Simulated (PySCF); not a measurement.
Gas-phase reaction: WO3 + O + 2 HOF → WO2F2 + 2 HO2

Energies from PySCF (xtb for GFN2), thermal terms from the rigid-rotor harmonic-oscillator model, ideal gas at 1 bar. † marks an energy on the PBE0/def2-TZVP geometry and frequencies; other levels use their own. CCSD(T) freezes the core. Open shells (unrestricted): O (multiplicity 3, electronic degeneracy 9), HO2 (multiplicity 2); the rest are closed-shell singlets. GFN2 has no spin-polarisation term. Spin-orbit splitting is ignored; it lowers the true energy and changes the entropy of O. B3LYP is the form with VWN-RPA correlation. W: scalar-relativistic def2 core potential, no spin-orbit coupling. WO2F2: computed as isolated molecules; such fragments, hydroxides, amides, oligomers or adducts are transient or little studied in the gas. CCSD(T) isn't extrapolated to the basis-set limit; its ΔH°(298 K) is -699.2 kJ in def2-SVP and -714.0 kJ in def2-TZVPP. The harmonic model lacks anharmonicity and excited electronic states, which grow with temperature; levels with a mode under 35 cm⁻¹ are left out. Warning, large T1 diagnostic: WO2F2, WO3 (CCSD(T)/def2-SVP†, CCSD(T)/def2-TZVPP†). Warning, point group unlike the PBE0 one: WO2F2 (GFN2-xTB).

```
level                ΔE electronic, kJ  ΔH°(298 K), kJ  ΔS°(298 K), J/K  ΔG°(1600 K), kJ
-------------------  -----------------  --------------  ---------------  ---------------
B3LYP/def2-TZVP†                  -757            -754             -124             -556
BLYP/def2-TZVP†                   -749            -746             -124             -548
CCSD(T)/def2-SVP†                 -703            -699             -124             -501
CCSD(T)/def2-TZVPP†               -717            -714             -124             -516
GFN2-xTB                          -954            -949             -123             -751
M06-2X/def2-TZVP†                 -761            -758             -124             -560
PBE/def2-SVP                      -791            -788             -122             -594
PBE0/def2-QZVP†                   -775            -772             -124             -574
PBE0/def2-SVP†                    -782            -779             -124             -581
r2SCAN/def2-TZVP†                 -779            -776             -124             -578
ωB97X-V/def2-TZVP†                -787            -784             -124             -586
```
ΔH° is lowest at GFN2-xTB and highest at CCSD(T)/def2-SVP†. No reference value is set beside these.
